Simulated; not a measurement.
## A self-consistent single point of Mg₆NiBi (P1, 8 atoms in the cell) with the unnamed code

Computed with PBEsol, PAW files made with PBE (plane waves; the unnamed code).

This input was run:

Input for the unnamed code:
```yaml
crystal:
  lattice:
    - [4.86060000, 0.00000000, 0.00000000]
    - [0.00000000, 3.23525500, 5.36998000]
    - [0.00000000, -3.23525500, 5.36998000]
  atoms:
    - { symbol: Mg, position: [0.49690000, 0.83662100, 0.33731400] }
    - { symbol: Mg, position: [0.50582900, 0.34342200, 0.82785400] }
    - { symbol: Mg, position: [-0.00164800, 0.68951900, 0.13349700] }
    - { symbol: Mg, position: [0.00590800, 0.13380800, 0.69040200] }
    - { symbol: Mg, position: [-0.00568300, 0.67541200, 0.67584400] }
    - { symbol: Mg, position: [0.00032300, 0.15563800, 0.16326300] }
    - { symbol: Ni, position: [0.49875300, 0.83338400, 0.83536700] }
    - { symbol: Bi, position: [0.49961800, 0.33218600, 0.33644900] }
basis:
  ecutwfc: 30.9 Ry
kpoints:
  mp_grid: { grid: [5, 4, 4] }
hamiltonian:
  xc: pbesol
  pseudopotentials: { paw: { folder: ./paw }, kind: paw }
scf:
  occupations: { method: cold, width: 0.01 Ry }
output:
  forces: true
  eigenvalues: true
  stress: true
```

Output, abridged:

```
WARN dft: RAYON_NUM_THREADS=1 ignored (pool sized by the plan → 1); use --threads N
Pseudopotentials: kind: paw
Pseudopotential: Mg, paw, valence charge 10
Pseudopotential: Ni, paw, valence charge 18
Pseudopotential: Bi, paw, valence charge 15
Crystal: 8 atoms, lattice volume = 168.889 Å³
Basis set: ecut = 420.4159175005146 eV, 3335 PW (Γ), exchange–correlation on 72×90×90 points (8 copies of the dense FFT grid, shifted against one another)
Bands: 56, of which v1, the nominal top of the filled ones, is band 47 counted from 1 (46 counted from 0)
Symmetry: 1 space group operations
Space group: P1 (ITA 1), of the structure as read, at distance tolerance 5.5e-5 Å
k-points: 42 of 80 (time reversal used)
PAW frozen core: Mg, regenerated for the run's functional, and the local potential with it
PAW frozen core: Ni, regenerated for the run's functional, and the local potential with it
PAW frozen core: Bi, regenerated for the run's functional, and the local potential with it
Initial density: superposition of atomic densities (chi_scale 0.1, normalization cell, long waves kept (reshape's long-wave potential 0.02 eV rms))
Initial wavefunctions: pseudopotential atomic-orbital guess
Eigensolver: davidson
Functional: x = pbesol(κ = 0.804, μ = 0.12345679012345678), c = pbesol(β = 0.046)
SCF iter   1: F=—  HF=-29523.020635 eV  |F-HF|=—  |Δ(HF+E_count)|=         —  Δρ=3.13e-2  dr2=5.55e0  ethr=3.10e-3  ⟨swp⟩=9.1  Hψ=9868  notcnv=0
all-band conjugate gradients solve this SCF's bands
preconditioner: auto → Kerker (q_TF=auto, 2.470 Å⁻¹)
SCF iter   2: F=—  HF=-29522.250540 eV  |F-HF|=—  |Δ(HF+E_count)|=   7.70e-1  S|Δr|=    0.00e0  Δρ=2.09e-2  dr2=2.70e0  ethr=3.10e-3  ⟨swp⟩=2.1  Hψ=2986  notcnv=0  defer=138
SCF iter   3: F=—  HF=-29521.654082 eV  |F-HF|=—  |Δ(HF+E_count)|=   5.96e-1  S|Δr|=    0.00e0  Δρ=2.97e-3  dr2=7.35e-2  ethr=2.91e-3  ⟨swp⟩=2.9  Hψ=3188  notcnv=0  defer=138
SCF iter   4: F=—  HF=-29521.642525 eV  |F-HF|=—  |Δ(HF+E_count)|=   1.16e-2  S|Δr|=    0.00e0  Δρ=1.97e-3  dr2=1.12e-2  ethr=7.90e-5  ⟨swp⟩=2.1  Hψ=3216  notcnv=0  defer=133
SCF iter   5: F=—  HF=-29521.640213 eV  |F-HF|=—  |Δ(HF+E_count)|=   2.31e-3  S|Δr|=    0.00e0  Δρ=4.89e-4  dr2=9.79e-4  ethr=1.20e-5  ⟨swp⟩=2.0  Hψ=4165  notcnv=0  defer=133
SCF iter   6: F=—  HF=-29521.640256 eV  |F-HF|=—  |Δ(HF+E_count)|=   4.37e-5  S|Δr|=    0.00e0  Δρ=6.08e-4  dr2=5.32e-4  ethr=1.05e-6  ⟨swp⟩=2.0  Hψ=4166  notcnv=0  defer=133
SCF iter   7: F=—  HF=-29521.640231 eV  |F-HF|=—  |Δ(HF+E_count)|=   2.57e-5  S|Δr|=    0.00e0  Δρ=2.26e-4  dr2=8.76e-5  ethr=5.72e-7  ⟨swp⟩=2.0  Hψ=2410  notcnv=0  defer=133
SCF iter   8: F=—  HF=-29521.640137 eV  |F-HF|=—  |Δ(HF+E_count)|=   9.41e-5  S|Δr|=    0.00e0  Δρ=2.52e-5  dr2=2.08e-6  ethr=9.41e-8  ⟨swp⟩=2.0  Hψ=2752  notcnv=0  defer=133
SCF iter   9: F=—  HF=-29521.640136 eV  |F-HF|=—  |Δ(HF+E_count)|=   8.17e-7  S|Δr|=    0.00e0  Δρ=1.04e-5  dr2=2.64e-7  ethr=2.24e-9  ⟨swp⟩=2.0  Hψ=4171  notcnv=0  defer=133
SCF iter  10: F=-29521.640136 eV  HF=-29521.640136 eV  |F-HF|=2.42e-8  |Δ(HF+E_count)|=   1.01e-7  S|Δr|=    0.00e0  Δρ=3.57e-6  dr2=2.54e-8  ethr=1.08e-10  ⟨swp⟩=11.0  Hψ=10878  notcnv=0
SCF 1 converged in 10 iterations: F = -29521.640136 eV  dr2 = 2.54e-8
SCF converged after 10 iterations
Stability not checked (fill_not_monotonic)
Free energy (F): -29521.640136 eV
Harris-Foulkes:  -29521.640136 eV  (|F-HF|=2.42e-8)
Internal energy: -29521.633824 eV  (E = F + TS)
E sigma→0 (E₀):  -29521.638032 eV
Entropy (-TS):   -0.006311 eV (-0.789 meV/atom)
Fermi energy:    8.065266 eV
--- Per-component energies (eV) ---
  E_band       = -2588.794556
  E_kinetic    = 1013.468964
  E_local      = -15389.529379  (includes V_loc(G=0)·N_el)
  E_nonlocal   = 1473.564225
  E_hartree    = 5974.178900
  E_xc         = -416.768821
  E_vxc        = -476.193075  (∫ρ·V_xc dr)
  E_paw        = -13877.132990  (= ΣΔE_a)
  E_vpaw       = -1158.462325  (= ΣTr[D̂ρ^β])
  E_aug_tail   = 0.000170  (compensation charges beyond the density's cutoff)
  E_ewald      = -8300.055150
  E_core_change = 0.640257  (= ΣΔE_core)
  E_smearing   = -0.006311  (= −TS)
  E_closure    = -0.000000  (closes the sum)
  Σ components = -29521.640136   (vs F -29521.640136, Δ=0.00e0)
--- Forces (eV/Å), atoms counted from 1 ---
  atom   1  Mg     0.01129738    -0.05428390    -0.05107023
  atom   2  Mg    -0.10273056    -0.08770076     0.08559033
  atom   3  Mg    -0.00482535    -0.14617495     0.00308518
  atom   4  Mg    -0.03920881     0.09716300     0.01566372
  atom   5  Mg     0.09802751     0.00932469    -0.12069707
  atom   6  Mg     0.00148007     0.10342608     0.03534483
  atom   7  Ni     0.00768589     0.00997365    -0.02295675
  atom   8  Bi     0.02827512     0.06827112     0.05504828
  max |Σ_I F_I| component: 8.28e-6 eV/Å
--- Stress (GPa, compression-positive) ---
       -0.645944       0.083869       0.128566
        0.083869      -1.142275       0.089546
        0.128566       0.089546      -1.126897
  P = ⅓ Tr σ = -0.9717 GPa (-9.717 kbar)
  The stress holds the Pulay correction. Without it, at fixed plane waves, as pw.x and ABINIT print it: P = -0.9828 GPa
--- Band table (eV; the first three rows and the last of 42) ---
  k-point 0: bands = ["-94.1895", "-67.7912", "-67.7830", "-67.7403", "-67.6713", "-67.6691", "-67.3958", "-54.7860", "-54.7479", "-54.7181", "-34.7603", "-34.7489", "-34.7414", "-34.7325", "-34.7070", "-34.6971", "-34.6956", "-34.6895", "-34.6667", [...]
  k-point 1: bands = ["-94.1895", "-67.7912", "-67.7830", "-67.7403", "-67.6713", "-67.6692", "-67.3958", "-54.7860", "-54.7478", "-54.7181", "-34.7594", "-34.7496", "-34.7411", "-34.7328", "-34.7064", "-34.6971", "-34.6965", "-34.6887", "-34.6663", [...]
  k-point 2: bands = ["-94.1895", "-67.7912", "-67.7830", "-67.7403", "-67.6713", "-67.6692", "-67.3958", "-54.7860", "-54.7478", "-54.7181", "-34.7584", "-34.7504", "-34.7408", "-34.7332", "-34.7057", "-34.6975", "-34.6969", "-34.6879", "-34.6659", [...]
  k-point 41: bands = ["-94.1895", "-67.7912", "-67.7829", "-67.7403", "-67.6713", "-67.6691", "-67.3958", "-54.7860", "-54.7478", "-54.7181", "-34.7617", "-34.7491", "-34.7397", "-34.7321", "-34.7075", "-34.6993", "-34.6950", "-34.6882", [...]
```

The run converged in 10 iterations.

The starting cell comes from a database of computed structures (which also holds hypothetical and non-ambient phases and stackings), without a prior relaxation at this level. Its atoms were displaced at random from the sites of space group no. 38. Spin-orbit coupling is off. Spin polarisation is off. The unnamed code's pressure includes its estimate of the finite-basis (Pulay) stress.

Cost on one core of a shared machine: roughly 40 s.
